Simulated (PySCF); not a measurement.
Gas-phase reaction: AlH2Cl + N + Cl ⇌ AlCl2NH2

Method: PySCF energies (xtb for GFN2) plus ideal-gas RRHO corrections (1 bar). † marks an energy on the PBE0/def2-TZVP geometry and frequencies; other levels use their own. MP2 and CCSD(T) freeze the core. 6-31G* has spherical d functions here. Open shells (unrestricted): N (multiplicity 4), Cl (multiplicity 2); the rest are closed-shell singlets. GFN2 has no spin-polarisation term. Spin-orbit splitting is ignored; it lowers the true energy and changes the entropy of Cl. B3LYP is the form with VWN-RPA correlation. AlH2Cl, AlCl2NH2: computed as isolated molecules; such fragments, hydroxides, amides, oligomers or adducts are transient or little studied in the gas. MP2 isn't extrapolated to the basis-set limit. CCSD(T) isn't extrapolated to the basis-set limit.

| level | ΔH°(298 K), kJ |
|---|---|
| B3LYP/6-31G* | -904 |
| B3LYP/def2-TZVP† | -941 |
| BLYP/def2-TZVP† | -946 |
| CCSD(T)/def2-TZVPP† | -924 |
| GFN2-xTB | -1206 |
| HF/6-31G* | -574 |
| M06-2X/def2-TZVP† | ___ |
| MP2/def2-SVP† | ___ |
| PBE/def2-SVP | ___ |
| PBE0/def2-QZVP† | -972 |
| PBE0/def2-TZVP | ___ |

**Question.** Some entries are withheld; supply them.

**Answer.** 
- M06-2X/def2-TZVP†, ΔH°(298 K), kJ: -978
- MP2/def2-SVP†, ΔH°(298 K), kJ: -907
- PBE/def2-SVP, ΔH°(298 K), kJ: -993
- PBE0/def2-TZVP, ΔH°(298 K), kJ: -965
